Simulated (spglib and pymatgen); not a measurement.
Space group Pm-3m (No. 221); a = 9.365 Å, b = 9.365 Å, c = 9.365 Å, α = 90.00°, β = 90.00°, γ = 90.00°

```json
[
 {"atom": "Ce", "site": "3d", "symmetry": "4/mm.m", "x": "0.0000", "y": "0.0000", "z": "0.5000"},
 {"atom": "Cd", "site": "12i", "symmetry": "m.m2", "x": "0.0000", "y": "0.3452", "z": "0.3452"},
 {"atom": "Cd", "site": "12j", "symmetry": "m.m2", "x": "0.2662", "y": "0.2662", "z": "0.5000"},
 {"atom": "Cd", "site": "8g", "symmetry": ".3m", "x": "0.1574", "y": "0.1574", "z": "0.1574"},
 {"atom": "Cd", "site": "1b", "symmetry": "m-3m", "x": "0.5000", "y": "0.5000", "z": "0.5000"}
]
```

### Question
Generate every atomic position in the conventional cell.

### Answer
36 atoms, in fractional coordinates:

| atom | x | y | z |
|---|---|---|---|
| Ce | 0.0000 | 0.0000 | 0.5000 |
| Ce | 0.0000 | 0.5000 | 0.0000 |
| Ce | 0.5000 | 0.0000 | 0.0000 |
| Cd | 0.0000 | 0.3452 | 0.3452 |
| Cd | 0.0000 | 0.3452 | 0.6548 |
| Cd | 0.0000 | 0.6548 | 0.3452 |
| Cd | 0.0000 | 0.6548 | 0.6548 |
| Cd | 0.3452 | 0.0000 | 0.3452 |
| Cd | 0.3452 | 0.0000 | 0.6548 |
| Cd | 0.3452 | 0.3452 | 0.0000 |
| Cd | 0.3452 | 0.6548 | 0.0000 |
| Cd | 0.6548 | 0.0000 | 0.3452 |
| Cd | 0.6548 | 0.0000 | 0.6548 |
| Cd | 0.6548 | 0.3452 | 0.0000 |
| Cd | 0.6548 | 0.6548 | 0.0000 |
| Cd | 0.2662 | 0.2662 | 0.5000 |
| Cd | 0.2662 | 0.5000 | 0.2662 |
| Cd | 0.2662 | 0.5000 | 0.7338 |
| Cd | 0.2662 | 0.7338 | 0.5000 |
| Cd | 0.5000 | 0.2662 | 0.2662 |
| Cd | 0.5000 | 0.2662 | 0.7338 |
| Cd | 0.5000 | 0.7338 | 0.2662 |
| Cd | 0.5000 | 0.7338 | 0.7338 |
| Cd | 0.7338 | 0.2662 | 0.5000 |
| Cd | 0.7338 | 0.5000 | 0.2662 |
| Cd | 0.7338 | 0.5000 | 0.7338 |
| Cd | 0.7338 | 0.7338 | 0.5000 |
| Cd | 0.1574 | 0.1574 | 0.1574 |
| Cd | 0.1574 | 0.1574 | 0.8426 |
| Cd | 0.1574 | 0.8426 | 0.1574 |
| Cd | 0.1574 | 0.8426 | 0.8426 |
| Cd | 0.8426 | 0.1574 | 0.1574 |
| Cd | 0.8426 | 0.1574 | 0.8426 |
| Cd | 0.8426 | 0.8426 | 0.1574 |
| Cd | 0.8426 | 0.8426 | 0.8426 |
| Cd | 0.5000 | 0.5000 | 0.5000 |

Coordinates from mp-640089 of the Materials Project (computed, not measured). Analysis: spglib and pymatgen, 0.01 Å.
